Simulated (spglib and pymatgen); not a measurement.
The cell below is in an arbitrary setting: basis, origin, orientation and order of atoms are not standard.

```cif
data_Cs2Fe2S4
_chemical_formula_sum 'Cs2 Fe2 S4'
_space_group_name_H-M_alt 'P 1'
_space_group_IT_number 1
_cell_length_a 8.91022
_cell_length_b 5.39617
_cell_length_c 7.48888
_cell_angle_alpha 111.117
_cell_angle_beta 126.505
_cell_angle_gamma 52.727
loop_
_space_group_symop_operation_xyz
  'x, y, z'
loop_
_atom_site_label
_atom_site_type_symbol
_atom_site_fract_x
_atom_site_fract_y
_atom_site_fract_z
_atom_site_occupancy
Cs1 Cs 0.88089 0.07978 0.74383 1
Cs2 Cs 0.53849 0.07978 0.05903 1
Fe1 Fe 0.20969 0.32996 0.40143 1
Fe2 Fe 0.20969 0.82960 0.40143 1
S1 S 0.45445 0.83502 0.40143 1
S2 S 0.35523 0.57978 0.69251 1
S3 S 0.06415 0.57978 0.11035 1
S4 S 0.96493 0.32454 0.40143 1
```

Q: Find the space group, the conventional cell and the occupied Wyckoff positions.

A: Orthorhombic, point group mmm, Pearson symbol oI16; the primitive cell holds 8 atoms. Sites, in one of the equivalent choices of origin:

Space group Immm (No. 71); a = 5.3962 Å, b = 7.0904 Å, c = 12.0392 Å, α = 90.00°, β = 90.00°, γ = 90.00°

```json
[
 {"atom": "Cs", "site": "4j", "symmetry": "mm2", "x": "0.0000", "y": "0.5000", "z": "0.1712"},
 {"atom": "Fe", "site": "4e", "symmetry": "2mm", "x": "0.2498", "y": "0.0000", "z": "0.0000"},
 {"atom": "S", "site": "4h", "symmetry": "m2m", "x": "0.5000", "y": "0.2448", "z": "0.0000"},
 {"atom": "S", "site": "4i", "symmetry": "mm2", "x": "0.0000", "y": "0.0000", "z": "0.1455"}
]
```

Coordinates from mp-505632 of the Materials Project (computed, not measured). Worked out with spglib and pymatgen to 0.01 Å.
